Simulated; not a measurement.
# 1T-MgBrI monolayer in a perpendicular field

What dipole does a perpendicular field induce in the 1T-MgBrI monolayer, and does the gap follow? A positive field points along +c.

Calculated with an electronic-structure code; plane-wave DFT, PBE-D3(BJ), built-in PAW.

### Step 1. Starting point

The cell holds 3 atoms: 1 I, 1 Mg and 1 Br. Its edges and angles: a = 4.040 Å, b = 4.040 Å, c = 36.010 Å, α = 90.0°, β = 90.0°, γ = 120.0°. Vacuum lies along c.

### Step 2. Relaxation

The starting cell is a guess, so the in-plane lattice and the atoms are relaxed first, with the slab cut off from its images along the normal.

Contents of input.yaml:

```yaml
crystal:
  lattice:
    - [4.04, 0.0, 0.0]
    - [-2.02, 3.4987426313, 0.0]
    - [0.0, 0.0, 36.0095589622]
  atoms:
    - { symbol: I, position: [0.6666666667, 0.3333333333, 0.4651542669] }
    - { symbol: Mg, position: [0.0, 0.0, 0.505581117] }
    - { symbol: Br, position: [0.3333333333, 0.6666666667, 0.5348457331] }
  periodic: [true, true, false]
kpoints:
  mp_grid: { grid: [12, 12, 1] }
hamiltonian:
  xc: pbe
  dispersion: d3bj
scf:
  occupations: { method: fermi_dirac, width: 0.05 }
  convergence: { dr2_threshold: 1.0e-09 }
relax:
  f_tol: 0.004
  max_steps: 90
  cell: {}
output:
  write_potential: true
  write_density: true
  volumetric_format: npy
```

Launch:

```bash
> dft run input.yaml --threads 2 --pin off --max-ram 3072MiB --backend cpu --events-out ev --progress --plain --runs-dir out
```

Numbers of over 12 decimals in the logs are rounded to 6 here.

Log:

```text
Warning: relax.cell: scf.convergence.dr2_threshold = 1e-9 eV is looser than the 1.91706685205e-10 eV advised for a relaxation that steers and ends on the stress (1e-10 eV for each atom of the cell: 3, times the square of relax.cell.stress_2d_tol = 0.05 N/m over 12.5 Å (the atoms' height at the walk's start and 5 Å past either face), 3.997e-2 GPa, over a crystal's default 0.05). What an SCF threshold leaves in a stress goes as its square root, and in the free energy as the threshold itself, and one threshold admits the most on a small cell: [figures from the program's tests cut] Set scf.convergence.dr2_threshold to 1.91706685205e-10 eV or tighter. [rest of the remark cut]
Engine: dft, x86_64-unknown-linux-gnu
Pseudopotentials: kind: paw
Pseudopotential: I, paw, valence charge 17, recommended cutoff 420 eV (normal), I.paw
Pseudopotential: Mg, paw, valence charge 10, recommended cutoff 420 eV (normal), Mg.paw
Pseudopotential: Br, paw, valence charge 7, recommended cutoff 420 eV (normal), Br.paw
Functional definition: PBE
  parameter kappa = 0.804
  parameter beta = 0.066725
  exchange = pbe_x(kappa = kappa, mu = beta*pi^2/3)
  correlation = pbe_c(beta = beta)
Crystal: 3 atoms, lattice volume = 508.992 Å³
Basis set: ecut = 420 eV, 9985 PW (Γ), exchange–correlation on 60×60×486 points (8 copies of the dense FFT grid, shifted against one another)
Bands: 21, of which v1, the nominal top of the filled ones, is band 17 counted from 1 (16 counted from 0)
Symmetry: 6 space group operations
Space group: P3m1 (ITA 156), of the structure as read, at distance tolerance 8.0e-5 Å
k-points: 19 of 144 (time reversal used)
Non-local potential: I, projectors of the file, l = 0: 2, l = 1: 2, l = 2: 2, l = 3: 2
Non-local potential: Mg, projectors of the file, l = 0: 3, l = 1: 2, l = 2: 1
Non-local potential: Br, projectors of the file, l = 0: 2, l = 1: 2, l = 2: 2
PAW form: soft (Blöchl's): semilocal exchange-correlation on the pseudo side does not see the compensation charge
PAW one-centre angular grid: I, 590 points (default); XC on 64 Gauss nodes
PAW one-centre angular grid: Mg, 110 points (default); XC on 64 Gauss nodes
PAW one-centre angular grid: Br, 110 points (default); XC on 64 Gauss nodes
Initial density: superposition of atomic densities (neutral atoms: chi_scale 0, normalization atom), corrected by the library's trained network
Initial wavefunctions: pseudopotential atomic-orbital guess
Functional: x = pbe(κ = 0.804, μ = 0.219515), c = pbe(β = 0.066725)
SCF iter   1: F=—  HF=-12223.664054 eV  |F-HF|=—  |Δ(HF+E_count)|=         —  Δρ=4.33e-4  dr2=1.11e-2  ethr=1.77e-3  ⟨swp⟩=17.6  Hψ=3794  notcnv=0
preconditioner: auto → Resta (q_TF=auto, 1.738 Å⁻¹)  ε∞=1.4  [insulator: Δε(μ)=3.998 eV  Ē_g=11.024 eV  σ=0.050 eV  W_gap=1.00  n_scr=18 (ndim 8)  ℏωp=6.6 eV  f_vac=0.815  D(μ)=0.00/eV (n_scr^D=0)  ε∞_Penn≈1.4  vacuum switching on, ρ_ref=8.8e-3 e/Å³]
SCF iter   2: F=—  HF=-12223.664765 eV  |F-HF|=—  |Δ(HF+E_count)|=   7.11e-4  Δρ=4.18e-4  dr2=3.01e-3  ethr=3.27e-5  ⟨swp⟩=5.1  Hψ=1246  notcnv=0
SCF iter   3: F=—  HF=-12223.664478 eV  |F-HF|=—  |Δ(HF+E_count)|=   2.87e-4  Δρ=1.57e-4  dr2=3.53e-4  ethr=8.87e-6  ⟨swp⟩=2.8  Hψ=630  notcnv=0
SCF iter   4: F=—  HF=-12223.664856 eV  |F-HF|=—  |Δ(HF+E_count)|=   3.78e-4  Δρ=8.17e-5  dr2=2.01e-4  ethr=1.04e-6  ⟨swp⟩=3.4  Hψ=793  notcnv=0
SCF iter   5: F=—  HF=-12223.664833 eV  |F-HF|=—  |Δ(HF+E_count)|=   2.29e-5  Δρ=4.05e-5  dr2=4.89e-5  ethr=5.90e-7  ⟨swp⟩=2.3  Hψ=505  notcnv=0
SCF iter   6: F=—  HF=-12223.664836 eV  |F-HF|=—  |Δ(HF+E_count)|=   2.62e-6  Δρ=8.26e-6  dr2=8.37e-7  ethr=1.44e-7  ⟨swp⟩=3.0  Hψ=597  notcnv=0
SCF iter   7: F=—  HF=-12223.664915 eV  |F-HF|=—  |Δ(HF+E_count)|=   7.95e-5  Δρ=2.96e-6  dr2=1.15e-7  ethr=2.46e-9  ⟨swp⟩=3.3  Hψ=827  notcnv=0
SCF iter   8: F=—  HF=-12223.664915 eV  |F-HF|=—  |Δ(HF+E_count)|=   2.77e-8  Δρ=1.03e-6  dr2=2.87e-8  ethr=3.37e-10  ⟨swp⟩=3.5  Hψ=840  notcnv=0
SCF iter   9: F=—  HF=-12223.664915 eV  |F-HF|=—  |Δ(HF+E_count)|=   2.06e-9  Δρ=3.65e-7  dr2=3.96e-9  ethr=8.45e-11  ⟨swp⟩=2.4  Hψ=511  notcnv=0
SCF iter  10: F=-12223.664915 eV  HF=-12223.664915 eV  |F-HF|=5.46e-12  |Δ(HF+E_count)|=  4.91e-11  Δρ=6.01e-8  dr2=2.00e-11  ethr=2.94e-12  ⟨swp⟩=12.3  Hψ=2887  notcnv=0
SCF 1 converged in 10 iterations: F = -12223.664915 eV  dr2 = 2.00e-11
  greatest PAW one-centre occupation: 1.000 electrons in one spin orbital (limit 2), on the Mg atom at site 1 (counted from 0), in its partial waves of l = 0
relax step   1: F+E_penalty+E_count = -12223.66491515 eV  Δ(F+E_penalty+E_count) = +0.000e0 eV  max|allowed force component| = 2.243e0 eV/Å  Δτ_max = 0.0000 Å  P = +4.080 N/m  Ω = 508.992 Å³  fix = [c, alpha, beta]  reactions: c +0.000 N/m  (10 SCF iters, accepted)
Crystal: 3 atoms, lattice volume = 512.240 Å³
Basis set: ecut = 420 eV, 9997 PW (Γ), exchange–correlation on 60×60×486 points (8 copies of the dense FFT grid, shifted against one another)
Initial density: handed on by an earlier stage of this run
Initial wavefunctions: those handed on with the density
iter 1 solved again at ethr=1.65e-4 eV; its pass at ethr=3.10e-3 eV (dr2=5.62e-2 eV) is discarded
SCF iter   1: F=—  HF=-12224.233353 eV  |F-HF|=—  |Δ(HF+E_count)|=         —  Δρ=2.52e-3  dr2=4.81e-2  ethr=1.65e-4  ⟨swp⟩=2.5  Hψ=3415  notcnv=0
preconditioner: auto → Resta (q_TF=auto, 1.736 Å⁻¹)  ε∞=1.4  [insulator: Δε(μ)=3.632 eV  Ē_g=10.745 eV  σ=0.050 eV  W_gap=1.00  n_scr=18 (ndim 8)  ℏωp=6.6 eV  f_vac=0.805  D(μ)=0.00/eV (n_scr^D=0)  ε∞_Penn≈1.4  vacuum switching on, ρ_ref=8.4e-3 e/Å³]
SCF iter   2: F=—  HF=-12224.223466 eV  |F-HF|=—  |Δ(HF+E_count)|=   9.89e-3  Δρ=1.23e-3  dr2=8.01e-3  ethr=1.42e-4  ⟨swp⟩=3.7  Hψ=687  notcnv=0
SCF iter   3: F=—  HF=-12224.222625 eV  |F-HF|=—  |Δ(HF+E_count)|=   8.41e-4  Δρ=6.21e-4  dr2=2.66e-3  ethr=2.36e-5  ⟨swp⟩=4.0  Hψ=980  notcnv=0
SCF iter   4: F=—  HF=-12224.222459 eV  |F-HF|=—  |Δ(HF+E_count)|=   1.66e-4  Δρ=2.01e-4  dr2=5.06e-4  ethr=7.83e-6  ⟨swp⟩=3.0  Hψ=633  notcnv=0
SCF iter   5: F=—  HF=-12224.222413 eV  |F-HF|=—  |Δ(HF+E_count)|=   4.58e-5  Δρ=5.73e-5  dr2=1.56e-5  ethr=1.49e-6  ⟨swp⟩=2.9  Hψ=563  notcnv=0
SCF iter   6: F=—  HF=-12224.222436 eV  |F-HF|=—  |Δ(HF+E_count)|=   2.32e-5  Δρ=1.50e-5  dr2=1.37e-6  ethr=4.60e-8  ⟨swp⟩=3.0  Hψ=652  notcnv=0
SCF iter   7: F=—  HF=-12224.222513 eV  |F-HF|=—  |Δ(HF+E_count)|=   7.68e-5  Δρ=2.99e-6  dr2=2.81e-8  ethr=4.03e-9  ⟨swp⟩=3.1  Hψ=674  notcnv=0
SCF iter   8: F=—  HF=-12224.222513 eV  |F-HF|=—  |Δ(HF+E_count)|=   2.53e-8  Δρ=7.87e-7  dr2=5.36e-9  ethr=8.27e-11  ⟨swp⟩=3.0  Hψ=849  notcnv=0
[...]
SCF iter   2: F=—  HF=-12224.318625 eV  |F-HF|=—  |Δ(HF+E_count)|=   1.23e-2  Δρ=1.10e-3  dr2=1.07e-2  ethr=1.66e-4  ⟨swp⟩=4.6  Hψ=829  notcnv=0
SCF iter   3: F=—  HF=-12224.316841 eV  |F-HF|=—  |Δ(HF+E_count)|=   1.78e-3  Δρ=5.60e-4  dr2=2.32e-3  ethr=3.16e-5  ⟨swp⟩=3.3  Hψ=809  notcnv=0
SCF iter   4: F=—  HF=-12224.316745 eV  |F-HF|=—  |Δ(HF+E_count)|=   9.62e-5  Δρ=3.03e-4  dr2=9.51e-4  ethr=6.82e-6  ⟨swp⟩=3.8  Hψ=846  notcnv=0
SCF iter   5: F=—  HF=-12224.316622 eV  |F-HF|=—  |Δ(HF+E_count)|=   1.23e-4  Δρ=8.63e-5  dr2=4.00e-5  ethr=2.80e-6  ⟨swp⟩=2.5  Hψ=540  notcnv=0
SCF iter   6: F=—  HF=-12224.316605 eV  |F-HF|=—  |Δ(HF+E_count)|=   1.68e-5  Δρ=1.46e-5  dr2=2.08e-6  ethr=1.18e-7  ⟨swp⟩=3.2  Hψ=797  notcnv=0
SCF iter   7: F=—  HF=-12224.316682 eV  |F-HF|=—  |Δ(HF+E_count)|=   7.68e-5  Δρ=3.79e-6  dr2=7.47e-8  ethr=6.11e-9  ⟨swp⟩=3.0  Hψ=601  notcnv=0
SCF iter   8: F=—  HF=-12224.316682 eV  |F-HF|=—  |Δ(HF+E_count)|=   3.64e-8  Δρ=6.83e-7  dr2=3.00e-9  ethr=2.20e-10  ⟨swp⟩=3.1  Hψ=714  notcnv=0
SCF iter   9: F=-12224.316682 eV  HF=-12224.316682 eV  |F-HF|=1.66e-10  |Δ(HF+E_count)|=   1.08e-9  Δρ=2.00e-7  dr2=1.63e-10  ethr=2.94e-12  ⟨swp⟩=11.9  Hψ=2799  notcnv=0
SCF 3 converged in 9 iterations: F = -12224.316682 eV  dr2 = 1.63e-10
relax step   3: F+E_penalty+E_count = -12224.31668173 eV  Δ(F+E_penalty+E_count) = -9.417e-2 eV  max|allowed force component| = 1.565e-1 eV/Å  Δτ_max = 0.1772 Å  P = -0.526 N/m  Ω = 504.934 Å³  energy of the carried Pulay correction = +5.801e-5 eV  fix = [c, alpha, beta]  reactions: c -0.000 N/m  (9 SCF iters, accepted)
[...]
relax step   4: F+E_penalty+E_count = -12224.32105513 eV  Δ(F+E_penalty+E_count) = -4.373e-3 eV  max|allowed force component| = 2.114e-2 eV/Å  Δτ_max = 0.0197 Å  P = -0.271 N/m  Ω = 502.548 Å³  energy of the carried Pulay correction = +9.234e-5 eV  fix = [c, alpha, beta]  reactions: c -0.000 N/m  (8 SCF iters, accepted)
[...]
relax step   5: F+E_penalty+E_count = -12224.32214247 eV  Δ(F+E_penalty+E_count) = -1.087e-3 eV  max|allowed force component| = 1.544e-2 eV/Å  Δτ_max = 0.0017 Å  P = -0.084 N/m  Ω = 499.163 Å³  energy of the carried Pulay correction = +1.413e-4 eV  fix = [c, alpha, beta]  reactions: c -0.000 N/m  (7 SCF iters, accepted)
[...]
relax step   6: F+E_penalty+E_count = -12224.32238578 eV  Δ(F+E_penalty+E_count) = -2.433e-4 eV  max|allowed force component| = 9.510e-4 eV/Å  Δτ_max = 0.0051 Å  P = -0.016 N/m  Ω = 497.257 Å³  energy of the carried Pulay correction = +1.690e-4 eV  fix = [c, alpha, beta]  reactions: c -0.000 N/m  (6 SCF iters, accepted)
Basis set: ecut = 420 eV, 9841 PW (Γ), exchange–correlation on 54×54×486 points (8 copies of the dense FFT grid, shifted against one another)
Initial wavefunctions: pseudopotential atomic-orbital guess (no wavefunctions were taken with the density)
iter 1 solved again at ethr=6.90e-6 eV; its pass at ethr=3.10e-3 eV (dr2=2.34e-3 eV) is discarded
SCF iter   1: F=—  HF=-12224.322172 eV  |F-HF|=—  |Δ(HF+E_count)|=         —  Δρ=6.05e-6  dr2=4.82e-8  ethr=6.90e-6  ⟨swp⟩=4.5  Hψ=5037  notcnv=0
eigensolver tolerance schedule: the retry pair's looser diagonalisation over-reported the residual by 48652.09 of it (diagonalisation noise at an unbounded share of the residual, at the tolerance the schedule requests for it); recorded, not acted on — ethr = c·dr2/N_el stays at c = 1.0e-1
preconditioner: auto → Resta (q_TF=auto, 1.745 Å⁻¹)  ε∞=1.4  [insulator: Δε(μ)=3.567 eV  Ē_g=10.595 eV  σ=0.050 eV  W_gap=1.00  n_scr=18 (ndim 8)  ℏωp=6.7 eV  f_vac=0.799  D(μ)=0.00/eV (n_scr^D=0)  ε∞_Penn≈1.4  vacuum switching on, ρ_ref=8.1e-3 e/Å³]
SCF iter   2: F=—  HF=-12224.322221 eV  |F-HF|=—  |Δ(HF+E_count)|=   4.92e-5  Δρ=2.98e-6  dr2=4.18e-8  ethr=1.42e-10  ⟨swp⟩=5.9  Hψ=1401  notcnv=0
SCF iter   3: F=—  HF=-12224.322221 eV  |F-HF|=—  |Δ(HF+E_count)|=   7.40e-9  Δρ=1.61e-6  dr2=1.24e-8  ethr=1.23e-10  ⟨swp⟩=3.8  Hψ=815  notcnv=0
SCF iter   4: F=-12224.322221 eV  HF=-12224.322221 eV  |F-HF|=9.04e-10  |Δ(HF+E_count)|=   3.60e-9  Δρ=6.88e-7  dr2=9.65e-10  ethr=2.94e-12  ⟨swp⟩=17.9  Hψ=4018  notcnv=0
SCF 7 converged in 4 iterations: F = -12224.322221 eV  dr2 = 9.65e-10
relax step   7: F+E_penalty+E_count = -12224.32222087 eV  Δ(F+E_penalty+E_count) = +1.649e-4 eV  max|allowed force component| = 9.171e-4 eV/Å  Δτ_max = 0.0000 Å  P = -0.016 N/m  Ω = 497.257 Å³  fix = [c, alpha, beta]  reactions: c -0.000 N/m  stress off target by 1.63e-2 N/m on what of the cell is left free  SCF on the basis re-selected at this cell (its energy is not comparable with the rows above)  (4 SCF iters)
basis re-selected at this cell: Δ(F+E_penalty+E_count) = +1.649e-4 eV, ΔP = +0.000 N/m vs the last step (what re-selecting the basis moved, of the pressure what is left beyond the Pulay correction that the steps carried, after the strain that the cell walked since its last selection, with what the two solves' SCF thresholds leave and, on support functions, any second-order correction that the steps lacked; it is no measure of the basis error at this ecutwfc). The dense FFT grid was sized anew with the basis: this SCF ran on 27×27×243 points, the steps before it on 30×30×243, so part of this shift can come from that change (see relax.cell in the input reference). [rest of the remark cut]
SCF converged after 4 iterations
Free energy (F): -12224.322221 eV
Harris-Foulkes:  -12224.322221 eV  (|F-HF|=9.04e-10)
Internal energy: -12224.322221 eV  (E = F + TS)
E sigma→0 (E₀):  -12224.322221 eV
Fermi energy:    -4.335400 eV
--- Per-component energies (eV) ---
  E_band       = -1126.771511
  E_kinetic    = 398.801879
  E_local      = -60078.917176  (includes V_loc(G=0)·N_el)
  E_nonlocal   = 75.160094
  E_hartree    = 29603.167841
  E_xc         = -421.905088
  E_vxc        = -270.031810  (∫ρ·V_xc dr)
  E_paw        = -7356.305550  (= ΣΔE_a)
  E_vpaw       = -458.119461  (= ΣTr[D̂ρ^β])
  E_aug_tail   = -0.000027  (compensation charges beyond the density's cutoff)
  E_ewald      = 25556.319128
  E_disp       = -0.643323  (pairwise vdW)
  E_smearing   = -0.000000  (= −TS)
  E_closure    = 0.000000  (closes the sum)
  Σ components = -12224.322221   (vs F -12224.322221, Δ=0.00e0)
--- Forces (eV/Å), atoms counted from 1 ---
  atom   1  I      0.00000000     0.00000000    -0.00004344
  atom   2  Mg     0.00000000     0.00000000     0.00091861
  atom   3  Br    -0.00000000    -0.00000000    -0.00087059
  max |Σ_I F_I| component: 4.57e-6 eV/Å
--- 2D stress c σ (N/m, compression-positive) ---
       -0.016300       0.000000      -0.000000
        0.000000      -0.016300       0.000000
       -0.000000       0.000000      -0.000000
  P = ½ c Tr σ = -0.0163 N/m
--- Band table (eV; the first three rows and the last of 19) ---
  k-point 0: bands = [... 13 lower, -7.7417, -7.4496, -6.1514, -6.1514, -2.5844, -1.1180 (-1.1180°), -0.3813, -0.2021]
  k-point 1: bands = [... 13 lower, -7.7842, -7.3990, -6.4721, -6.2102, -2.3413, -0.8275 (-0.8275°), -0.3062, -0.1646]
  k-point 2: bands = [... 13 lower, -7.8959, -7.3745, -7.1416, -6.3626, -1.8246, -0.6021 (-0.6021°), -0.2096, 0.0725]
  k-point 18: bands = [... 13 lower, -9.1288, -8.6146, -7.6897, -7.2878, -1.5408, 0.1047, 0.6411, 1.7111]
  ° read free of the cell's end (the report's vacuum.weakly_bound_levels)
--- Relaxed structure (6 steps of the walk, 6 accepted, 1 SCFs on fresh bases) ---
  F+E_penalty+E_count = -12224.32222087 eV   max|allowed force component| = 9.171e-4 eV/Å   (the final SCF, on the basis selected at the relaxed cell)
  cell:  # Å, volume = 497.2572 Å³
    - [3.993156, 0, 0]
    - [-1.996578, 3.458175, 0]
    - [0, 0, 36.0095589622]
  atoms:
    - { symbol: I, position: [0.666667, 0.333333, 0.456270] }
    - { symbol: Mg, position: [-1.4250903473279931e-18, -4.071686706651379e-19, 0.504512] }
    - { symbol: Br, position: [0.333333, 0.666667, 0.544799] }
```

Elapsed: 1.7 min, on 2 threads of Intel Xeon at 2.70GHz, shared host; peak memory 0.74 GiB.

Relaxation path:

```csv
step,energy less that of the first step (eV),largest force component (eV/Å),volume (Å³)
1,0.0000,2.2429,508.99
2,-0.5576,0.8679,512.24
3,-0.6518,0.1565,504.93
4,-0.6561,0.0211,502.55
5,-0.6572,0.0154,499.16
6,-0.6575,0.0010,497.26
7*,-0.6573,0.0009,497.26
```

Relaxation steps marked * repeat the geometry before them on a plane-wave basis chosen anew for their cell, so energy and pressure can jump there.

The run keeps the 6 symmetry operations that it works with, so distortions that break them were not tested.

```csv
cell as run,before,after,change
a (Å),4.040,3.993,-1.2 %
b (Å),4.040,3.993,-1.2 %
```

The atoms that moved most (Å, along periodic axes as changes of fractional coordinates times the final cell, across vacuum about the mean position):

```csv
atom,dx,dy,dz,length
Br3,0.000,0.000,0.358,0.358
I1,0.000,0.000,-0.320,0.320
Mg2,0.000,0.000,-0.038,0.038
```

Final coordinates:

```xyz
3
Lattice="3.9932 0.0000 0.0000 -1.9966 3.4582 0.0000 0.0000 0.0000 36.0096" Properties=species:S:1:pos:R:3
I     1.9966    1.1527   16.4301
Mg    0.0000    0.0000   18.1673
Br    0.0000    2.3054   19.6180
```

Numbers from this step:

| Item | Value |
| --- | --- |
| gap on the k-mesh | 3.567 eV |

The lattice constant a goes from 4.040 to 3.993 Å.

[end of part 1 of 2]

[Logs are printed without paths, hosts, clocks, repeated set-up lines and the standing remarks that a program may print on its own settings, such as how far it seeks lower states.]

[Hosts, paths, dates, database ids (printed as entryN), source tags and the programs' standing remarks are cut or masked in the printed files.]

[Maps of the electrostatic potential energy from the program leave out the sawtooth potential of an applied field or a dipole correction, so their vacuum need not be flat; planar profiles and work functions include it.]
